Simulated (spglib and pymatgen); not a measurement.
# YSnPt2 structure problem

A powder of YSnPt2 is hexagonal.

Simulated powder pattern, Cu Kα, λ = 1.54184 Å (kinematic, ideal powder, no thermal factors, no anomalous dispersion; the 18 strongest lines at most, above 1 %, up to 2θ = 90°):

| 2θ (°) | I/Imax (%) |
|---|---|
| 19.50 | 20 |
| 22.68 | 15 |
| 24.72 | 16 |
| 30.08 | 6.3 |
| 37.48 | 100 |
| 39.82 | 88 |
| 44.71 | 15 |
| 46.12 | 12 |
| 55.83 | 32 |
| 62.53 | 4.8 |
| 66.03 | 14 |
| 70.75 | 32 |
| 72.29 | 15 |
| 75.42 | 10 |
| 75.71 | 3.1 |
| 76.74 | 5.3 |
| 79.96 | 8.3 |
| 85.86 | 10 |

**Question.** What lattice and cell parameters give these lines?

**Answer.** Centring P, a = b = 4.528 Å, c = 9.103 Å, α = β = 90.00°, γ = 120.00°. Lines: 19.50° (0002), 22.68° (1 0 -1 0), 24.72° (1 0 -1 1), 30.08° (1 0 -1 2), 37.48° (1 0 -1 3), 39.82° (1 1 -2 0), 44.71° (1 1 -2 2), 46.12° (1 0 -1 4), 55.83° (2 0 -2 3), 62.53° (2 0 -2 4), 66.03° (1 0 -1 6), 70.75° (2 1 -3 3), 72.29° (3 0 -3 0), 75.42° (1 1 -2 6), 75.71° (3 0 -3 2), 76.74° (2 1 -3 4), 79.96° (2 0 -2 6), 85.86° (2 2 -4 0). The structure behind the pattern has space group P6₃/mmc (No. 194); the lines alone need not fix it.

Coordinates from mp-1078547 of the Materials Project (computed, not measured). Worked out with spglib and pymatgen to 0.01 Å.
